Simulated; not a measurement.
DFT, PBE, plane waves, the program's default PAW files: CdS, supercell, atoms displaced (from the phase in space group 186, mp-672) (S12Cd12), 24 atoms. Basis and mesh were picked for this test and aren't claimed converged.

| Property | Result |
|---|---|
| cell | 12.51, 8.34, 6.78 Å; 90, 90, 120° |
| distance to the nearest atom | 2.47 to 2.56 Å |
| task | single point |
| k mesh | 2×2×4 |
| hamiltonian.xc | pbe |
| kind of files | paw |
| scf.occupations.method | fermi_dirac |
| scf.occupations.width | 0.05 eV |
| scf.initial_density.chi_scale | 0.1 |
| output.forces | true |
| binding of workers (--pin) | off |
| k-point pools (--kpoint-pools) | 1 |
| memory maximum (--max-ram) | 8GiB |
| accuracy | medium (default) |
| basis.precision | auto (default) |
| basis.xc_grid | 2 (default) |
| scf.eigensolver.kind | auto (default) |
| scf.convergence.dr2_threshold | 6.12234e-07 (default) |
| scf.lower_state_search | light (default) |
| k-points after symmetry | 12 |
| bands at the start | 180 |
| electrons | 312 |
| plane waves at Γ | 11967 |
| cutoff (eV) | 420 |
| FFT grid | 90×60×48 |
| symmetry operations | 1 |

Settings of this run: scf.mixing.algorithm = anderson, scf.mixing.preconditioner = auto, scf.mixing.ndim = 1, scf.algorithm = auto; 4 threads.

```tsv
iteration	dr2 (eV)	Hψ
1	4.50e0	7369
2	1.04e0	3754
3	3.67e-1	1959
4	1.52e-1	1959
5	6.58e-2	1959
6	3.03e-2	1959
7	1.45e-2	1959
8	7.21e-3	1959
9	3.70e-3	1959
10	1.94e-3	1959
11	1.04e-3	1959
12	5.70e-4	1964
13	3.15e-4	2170
14	1.76e-4	1994
15	9.92e-5	2019
16	5.63e-5	2030
17	3.21e-5	2058
18	1.84e-5	2099
19	1.06e-5	2117
20	6.10e-6	2121
21	3.53e-6	2141
22	2.05e-6	2142
23	1.19e-6	2152
24	6.92e-7	2161
25	4.03e-7	4585
```

It converged after 25 SCF iterations (all cycles of the run, searches included).

**Question.** Which change of one setting makes this cycle converge in far fewer steps?

**Answer.** One answer among several that fit: scf.mixing.ndim = not set (9 SCF iterations (all cycles of the run, searches included)) or scf.mixing.ndim = 16 (9 SCF iterations (all cycles of the run, searches included)) or scf.mixing.ndim = 4 (10 SCF iterations (all cycles of the run, searches included)), all else kept. With more settings changed, the fewest of all runs of this system: scf.mixing.algorithm = auto (default), scf.mixing.preconditioner = local_kerker, scf.mixing.ndim = not set (7). The first change moves the result by: energy under 0.001 meV/atom, forces (largest component) 0.057 meV/Å. Counts are of single runs.

Keys are those of the program.
